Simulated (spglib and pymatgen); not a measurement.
```
K2LiGaF6
1.0
    0.00000     4.05421     4.05421
    4.05421     0.00000     4.05421
    4.05421     4.05421     0.00000
K Li Ga F
2 1 1 6
Cartesian
  6.08132   6.08132   6.08132
  2.02711   2.02711   2.02711
  4.05421   4.05421   4.05421
  0.00000   0.00000   0.00000
  1.93378   4.05421   4.05421
  6.17464   4.05421   4.05421
  4.05421   1.93378   4.05421
  4.05421   6.17464   4.05421
  4.05421   4.05421   1.93378
  4.05421   4.05421   6.17464
```

Q: Compute the reciprocal basis b1, b2, b3 (a_i·b_j = 2π δ_ij).

A: rows in 1/Å:
```
-0.7749   0.7749   0.7749
 0.7749  -0.7749   0.7749
 0.7749   0.7749  -0.7749
```

Zone volume 1.861 Å⁻³.

Q: How many irreducible k-points remain of a Γ-centred 10×10×10 mesh, with time reversal?

A: 47 of 1000.

Coordinates from mp-1111112 of the Materials Project (computed, not measured). By spglib and pymatgen, symprec 0.01 Å.
